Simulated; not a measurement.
Input and output of a self-consistent single point for Ga₂O₃ (P1, 10 atoms in the cell) (unnamed code)

Level of theory: HSE06, PAW files made with PBE (plane waves; the unnamed code).

This input was run:

Input for the unnamed code:
```yaml
# Ga2O3
crystal:
  lattice:
    - [2.498700, 1.442625, 4.483550]
    - [-2.498700, 1.442625, 4.483550]
    - [0.000000, -2.885250, 4.483550]
  atoms:
    - { symbol: Ga, position: [0.849105, 0.854393, 0.857229] }
    - { symbol: Ga, position: [0.146068, 0.143890, 0.145071] }
    - { symbol: Ga, position: [0.645505, 0.649387, 0.639215] }
    - { symbol: Ga, position: [0.358772, 0.352118, 0.354882] }
    - { symbol: O, position: [0.744256, 0.448110, 0.058386] }
    - { symbol: O, position: [0.253750, 0.554451, 0.950406] }
    - { symbol: O, position: [0.056078, 0.749701, 0.451148] }
    - { symbol: O, position: [0.949145, 0.244722, 0.553144] }
    - { symbol: O, position: [0.446239, 0.051739, 0.744755] }
    - { symbol: O, position: [0.551082, 0.951487, 0.245764] }
basis:
  ecutwfc: 420.0
kpoints:
  mp_grid: { grid: [3, 3, 3] }
hamiltonian:
  xc: hse06
  pseudopotentials: { paw: { folder: ./paw }, kind: paw }
scf:
  occupations: { method: fermi_dirac, width: 0.02 }
output:
  forces: true
  eigenvalues: true
  stress: true
```

Log, with long lists cut:

```
WARN output.stress: scf.convergence.dr2_threshold = 1e-7 eV (the SCF's general default) is looser than the 1e-9 eV advised for a printed stress (1e-10 eV for …
WARN output.stress: scf.exx.energy_threshold = 1e-6 eV is looser than the 1e-7 eV advised for a stress under a hybrid functional (1e-8 eV for each atom of the …
WARN dft: RAYON_NUM_THREADS=1 ignored (pool sized by the plan → 1); use --threads N
Pseudopotentials: kind: paw
Pseudopotential: Ga, paw, valence charge 13
Pseudopotential: O, paw, valence charge 6
Crystal: 10 atoms, lattice volume = 96.971 Å³
Basis set: ecut = 420 eV, 1899 PW (Γ), exchange–correlation on 72×72×72 points (8 copies of the dense FFT grid, shifted against one another)
Bands: 54, of which v1, the nominal top of the filled ones, is band 44 counted from 1 (43 counted from 0)
Symmetry: 1 space group operations
Space group: P1 (ITA 1), of the structure as read, at distance tolerance 4.6e-5 Å
k-points: 14 of 27 (time reversal used)
PAW frozen core: Ga, regenerated for the run's functional, and the local potential with it
PAW frozen core: O, regenerated for the run's functional, and the local potential with it
Initial density: superposition of atomic densities (chi_scale 0.1, normalization cell, long waves kept (reshape's long-wave potential 0.01 eV rms))
Initial wavefunctions: pseudopotential atomic-orbital guess
Eigensolver: davidson
Functional: x = pbe(κ = 0.804, μ = 0.2195149727645171), c = pbe(β = 0.06672455060314922), warm-up for x = pbe(κ = 0.804, μ = 0.2195149727645171) + 0.25 (exact − pbe) at short range (hse, ω = 0.20786987370883472 Å⁻¹), c = pbe(β = [...]
   [... inner SCF lines left out ...]
SCF 1 stopped early in 5 iterations: F = -18539.723078 eV  dr2 = 1.11e-4
Functional: x = pbe(κ = 0.804, μ = 0.2195149727645171) + 0.25 (exact − pbe) at short range (hse, ω = 0.20786987370883472 Å⁻¹), c = pbe(β = 0.06672455060314922); HSE06 as pw.x's `hse` composes it (authors' and Libxc's form: `xc: wpbeh`)
Exchange kernel: α = 0.2500, screened, ω = 0.2079 Å⁻¹, Wigner–Seitz truncation, v(0) = 1021.2519 eV·Å³, q-mesh 3×3×3, nearest image of the exchange supercell L = 14.99 Å, pair-density grid 24×24×24, without the augmentation charges, whose exchange [...]
SCF 2 stopped early in 6 iterations: F = -18541.094374 eV  dr2 = 4.18e-6
hybrid outer 1: dexx = +5.056e-2 eV, tail = 2.47e-4 eV
Exchange kernel: α = 0.2500, screened, ω = 0.2079 Å⁻¹, Wigner–Seitz truncation, v(0) = 1021.2519 eV·Å³, q-mesh 3×3×3, nearest image of the exchange supercell L = 14.99 Å, pair-density grid 24×24×24, without the augmentation charges, whose exchange [...]
SCF 3 converged in 6 iterations: F = -18541.092673 eV  dr2 = 8.99e-10
hybrid outer 2: dexx = +3.790e-6 eV, tail = 1.24e-7 eV, Δε = 3.51e-3 eV (about 9.55e-5 eV left of the loop's levels), ΔF = 2.88e-3 eV/Å (tail 9.07e-4)
Exchange kernel: α = 0.2500, screened, ω = 0.2079 Å⁻¹, Wigner–Seitz truncation, v(0) = 1021.2519 eV·Å³, q-mesh 3×3×3, nearest image of the exchange supercell L = 14.99 Å, pair-density grid 24×24×24, without the augmentation charges, whose exchange [...]
SCF 4 converged in 2 iterations: F = -18541.092671 eV  dr2 = 8.19e-10
hybrid outer 3: dexx = +4.214e-9 eV, tail = 1.99e-9 eV, Δε = 1.03e-4 eV (about 1.36e-5 eV left of the loop's levels), ΔF = 3.20e-5 eV/Å (tail 4.75e-5)
hybrid SCF converged: 3 outer / 14 inner (+5 warm-up), last move |dexx| = 4.21e-9 eV, tail = 1.99e-9 eV
Stability not checked (fock_operator)
Free energy (F): -18541.092671 eV
Frozen-core exchange: fock
Harris-Foulkes:  -18541.092671 eV  (|F-HF|=7.28e-12)
Internal energy: -18541.092671 eV  (E = F + TS)
E sigma→0 (E₀):  -18541.092671 eV
Fermi energy:    10.141112 eV
--- Per-component energies (eV) ---
  E_band       = -204.632158
  E_kinetic    = 1469.493798
  E_local      = -6442.697631  (includes V_loc(G=0)·N_el)
  E_nonlocal   = -34.462375
  E_hartree    = 3887.493781
  E_xc         = -544.137690
  E_vxc        = -611.444976  (∫ρ·V_xc dr)
  E_exx        = -311.767134  (= α·E_x^exact, valence–valence)
  E_paw        = -8820.237449  (= ΣΔE_a)
  E_vpaw       = -1736.977801  (= ΣTr[D̂ρ^β])
  E_aug_tail   = 0.003906  (compensation charges beyond the density's cutoff)
  E_ewald      = -7745.070921
  E_core_change = 0.289044  (= ΣΔE_core)
  E_smearing   = -0.000000  (= −TS)
  E_closure    = -0.000001  (closes the sum)
  Σ components = -18541.092671   (vs F -18541.092671, Δ=-3.64e-12)
--- Forces (eV/Å), atoms counted from 1 ---
  atom   1  Ga     0.41387119     0.25963283     0.33450174
  atom   2  Ga    -0.24334591     0.03008928    -0.06410946
  atom   3  Ga     0.33288086    -0.26417517    -0.23486633
  atom   4  Ga    -0.52298838     0.06115919    -0.09085020
  atom   5  O      0.46923008     0.42341378     0.28379461
  atom   6  O     -0.29957296     0.00400739    -0.53035555
  atom   7  O      0.08555565    -0.04938026    -0.39808564
  atom   8  O     -0.50140296    -0.00088472     0.25036368
  atom   9  O     -0.12255805    -0.36286567     0.43221335
  atom  10  O      0.38833410    -0.10099704     0.01739313
  max |Σ_I F_I| component: 3.62e-6 eV/Å
--- Stress (GPa, compression-positive) ---
       -2.082997      -0.253512       0.149958
       -0.253512      -1.518161       0.026894
        0.149958       0.026894      -0.436903
  P = ⅓ Tr σ = -1.3460 GPa (-13.460 kbar)
  The stress holds the Pulay correction. Without it, at fixed plane waves, as pw.x and ABINIT print it: P = -1.7656 GPa
--- Band table (eV; the first three rows and the last of 14) ---
  k-point 0: bands = ["-12.6913", "-10.8385", "-10.6995", "-10.6795", "-10.5348", "-10.5012", "-6.7871", "-6.7845", "-6.6962", "-6.6927", "-6.5988", "-6.5358", "-6.5226", "-6.5191", "-6.4702", "-6.4683", "-6.4374", "-6.4342", "-6.3551", "-6.3335", [...]
  k-point 1: bands = ["-12.1972", "-11.1872", "-10.7937", "-10.7543", "-10.6184", "-10.5407", "-6.7247", "-6.7138", "-6.6685", "-6.6546", "-6.6125", "-6.5609", "-6.5345", "-6.5250", "-6.4971", "-6.4835", "-6.4384", "-6.4140", "-6.3766", "-6.3468", [...]
  k-point 2: bands = ["-12.2048", "-11.1709", "-10.8301", "-10.7343", "-10.6100", "-10.5390", "-6.7256", "-6.7136", "-6.6658", "-6.6445", "-6.6060", "-6.5674", "-6.5322", "-6.5287", "-6.5007", "-6.4849", "-6.4356", "-6.4131", "-6.3752", "-6.3480", [...]
  k-point 13: bands = ["-11.6842", "-11.5113", "-10.9438", "-10.7949", "-10.6863", "-10.5403", "-6.7278", "-6.7067", "-6.6548", "-6.6474", "-6.6122", "-6.5939", "-6.5808", "-6.5562", "-6.5291", "-6.4734", "-6.4185", "-6.3945", "-6.3832", "-6.3446", [...]
```

The run converged, with 19 iterations in all over 4 SCF loops.

The starting cell comes from a database of computed structures (which also holds hypothetical and non-ambient phases and stackings), without a prior relaxation at this level. Its atoms were displaced at random from the sites of space group no. 167. The unnamed code's pressure includes its estimate of the finite-basis (Pulay) stress.

Cost on one core of a shared machine: roughly 80 s.
